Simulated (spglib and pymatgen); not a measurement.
# CaV₂O₆ structure problem

```yaml
crystal:
  lattice:
    - [5.02630, -1.82167, 0.00000]
    - [5.02630, 1.82167, 0.00000]
    - [-1.73257, 0.00000, 6.92459]
  atoms:
    - { symbol: Ca, position: [0.00000, 0.00000, 0.00000] }
    - { symbol: V, position: [0.23271, 0.23271, 0.66953] }
    - { symbol: V, position: [0.76729, 0.76729, 0.33047] }
    - { symbol: O, position: [0.75015, 0.75015, 0.60224] }
    - { symbol: O, position: [0.24985, 0.24985, 0.39776] }
    - { symbol: O, position: [0.35669, 0.35669, 0.87689] }
    - { symbol: O, position: [0.64331, 0.64331, 0.12311] }
    - { symbol: O, position: [0.08318, 0.08318, 0.72297] }
    - { symbol: O, position: [0.91682, 0.91682, 0.27703] }
```

**Question.** Give the reciprocal lattice vectors (with 2π) and the volume of the Brillouin zone.

**Answer.** rows in 1/Å:
```
 0.6250  -1.7246   0.1564
 0.6250   1.7246   0.1564
 0.0000   0.0000   0.9074
```

Zone volume 1.956 Å⁻³.

**Question.** Reduce the Γ-centred 14×14×8 Monkhorst–Pack mesh by symmetry and time reversal: how many points are left?

**Answer.** 429 of 1568.

Coordinates from mp-27624 of the Materials Project (computed, not measured). Worked out with spglib and pymatgen to 0.01 Å.
